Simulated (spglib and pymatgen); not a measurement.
Space group Pmmn, origin choice 1 (No. 59); a = 3.239 Å, b = 3.997 Å, c = 7.313 Å, α = 90.00°, β = 90.00°, γ = 90.00°

```json
[
 {"atom": "Cu", "site": "2b", "symmetry": "mm2", "x": "0.0000", "y": "0.5000", "z": "0.4646"},
 {"atom": "Te", "site": "2a", "symmetry": "mm2", "x": "0.0000", "y": "0.0000", "z": "0.2382"}
]
```

**Question.** Compute the powder pattern for neutron radiation (λ = 1.5401 Å).

**Answer.** Simulated powder pattern, neutron, λ = 1.5401 Å (kinematic, ideal powder, no thermal factors, coherent scattering alone; the 30 strongest lines at most, above 1 %, up to 2θ = 90°):

```csv
2θ (°),I/Imax (%),hkl
12.09,91,(001)
25.37,14,(011)
30.14,34,(101)
36.83,11,(003)
37.76,51,(111)
43.43,34,(013)
43.61,100,(112)
45.33,26,(020)
47.09,14,(021)
49.82,13,(004)
52.18,10,(113)
55.40,23,(121)
56.78,18,(200)
57.85,11,(104)
58.29,9.7,(201)
59.77,9.9,(023)
69.62,24,(024)+(203)
70.58,22,(105)
74.10,30,(213)
75.47,24,(220)
76.40,16,(124)
76.78,13,(221)
78.66,16,(131)
78.87,14,(204)
82.40,13,(033)
82.52,39,(132)
82.68,12,(016)
87.06,12,(223)
87.96,35,(125)
89.18,11,(116)
```

The structure is the DFT-relaxed one (GGA, GGA+U or r2SCAN) of Materials Project entry mp-20826. Worked out with spglib and pymatgen to 0.01 Å.
